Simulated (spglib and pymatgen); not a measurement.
Rb2LiTmCl6: a form to analyse

A powder of Rb2LiTmCl6 is cubic.

Simulated powder pattern, Co Kα, λ = 1.79026 Å (kinematic, ideal powder, no thermal factors, no anomalous dispersion; the 18 strongest lines at most, above 1 %, up to 2θ = 90°):

```csv
2θ (°),I/Imax (%)
17.13,75
19.81,9.2
28.15,100
33.14,48
34.66,25
40.24,84
44.03,23
49.83,46
53.08,18
58.21,55
61.16,18
65.89,21
69.55,7.4
73.13,19
75.77,10
80.10,25
82.67,12
86.93,9.3
```

### Question
What lattice and cell parameters give these lines?

### Answer
With 1/d² = (h² + k² + l²)/a², the values of sin²θ stand in the ratios 3 : 4 : 8 : 11 : 12 : 16 : 19 : 24 : 27 : 32 : 35 : 40 : 44 : 48 : 51 : 56 : 59 : 64. Centring F, a = 10.4100 Å, b = 10.4100 Å, c = 10.4100 Å, α = 90.00°, β = 90.00°, γ = 90.00°. Lines: 17.13° (111), 19.81° (200), 28.15° (220), 33.14° (311), 34.66° (222), 40.24° (400), 44.03° (331), 49.83° (422), 53.08° (511)+(333), 58.21° (440), 61.16° (531), 65.89° (620), 69.55° (622), 73.13° (444), 75.77° (551)+(711), 80.10° (642), 82.67° (731)+(553), 86.93° (800). The structure behind the pattern has space group Fm-3m (No. 225); the lines alone need not fix it.

Coordinates from mp-1113971 of the Materials Project (computed, not measured). Analysis: spglib and pymatgen, 0.01 Å.
